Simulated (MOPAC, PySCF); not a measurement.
[Zr(N(CH3)2)2(Br)2], neutral singlet in the gas phase. 

Z-matrix (Å, degrees):
```
Zr
N 1 2.0169
C 2 1.4504 1 130.52
H 3 1.1085 2 110.52 1 -1.38
H 3 1.1156 4 107.90 2 -122.14
H 3 1.1156 4 107.96 5 -115.72
C 2 1.4544 3 114.71 4 -179.82
H 7 1.1137 2 110.76 3 179.24
H 7 1.1152 8 106.84 2 122.16
H 7 1.1160 8 107.31 9 115.56
N 1 2.0190 2 104.60 3 111.96
C 11 1.4467 1 133.31 2 2.68
H 12 1.1078 11 110.62 1 -0.86
H 12 1.1161 13 107.73 11 122.13
H 12 1.1164 13 108.06 14 115.36
C 11 1.4546 12 114.27 13 -179.53
H 16 1.1147 11 110.87 12 179.99
H 16 1.1153 17 106.73 11 -122.13
H 16 1.1155 17 106.78 18 -115.67
Br 1 2.5441 2 111.30 3 -5.11
Br 1 2.5548 2 110.84 3 -133.80
```
Charge 0, spin multiplicity 1.

All levels are single points at this geometry (PBE-D3(BJ)/def2-SVP); Pople sets use spherical d functions. Orbital energies aren't observables, and empty levels follow the basis.

```
level                                   HOMO (eV)  LUMO (eV)  gap (eV)  dipole (D)  vertical IE, Delta-SCF (eV)
--------------------------------------  ---------  ---------  --------  ----------  ---------------------------
B3LYP-D3(BJ)/def2-TZVP in PySCF             -6.64      -1.66      4.99        4.08                            –
TPSSh-D3(BJ)/def2-TZVP in PySCF             -6.19      -1.84      4.35        4.14                            –
B3LYP/6-31G* (LANL2DZ on Zr) in PySCF       -6.58      -1.81      4.77        4.81                         8.25
B3LYP/LANL2DZ in PySCF                      -6.57      -1.81      4.76        5.29                            –
BP86/6-31G* (LANL2DZ on Zr) in PySCF        -5.67      -2.49      3.18        4.86                            –
M06-2X/6-31G* (LANL2DZ on Zr) in PySCF      -8.08      -0.96      7.12        4.94                            –
SVWN5/6-31G* (LANL2DZ on Zr) in PySCF       -5.66      -2.53      3.13        4.91                            –
PM6 in MOPAC                                -8.32      -1.16      7.17        4.53                            –
PM7 in MOPAC                                -8.11       1.83      9.94        4.88                            –
```
